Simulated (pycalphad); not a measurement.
Source of the numbers: pycalphad with the COST 507 light-alloy database (1999); pressure 1 atm. The database dates from 1999; later assessments differ in places, in temperatures and in the compounds included.

How does the equilibrium phase assembly of Al-0.9Zn-2.04Sn (at.%) change on cooling from 1100 K to 350 K?


| T (K) | phases above | phases below |
|---|---|---|
| 917.8 | LIQUID | FCC_A1 + LIQUID |
| 496.2 | FCC_A1 + LIQUID | BCT_A5 + FCC_A1 + LIQUID |
| 495.9 | BCT_A5 + FCC_A1 + LIQUID | BCT_A5 + FCC_A1 |
Changes were sought between steps of 25 K, so a narrower field can be missed.

FCC_A1 is fcc; BCT_A5 is bct (Sn).
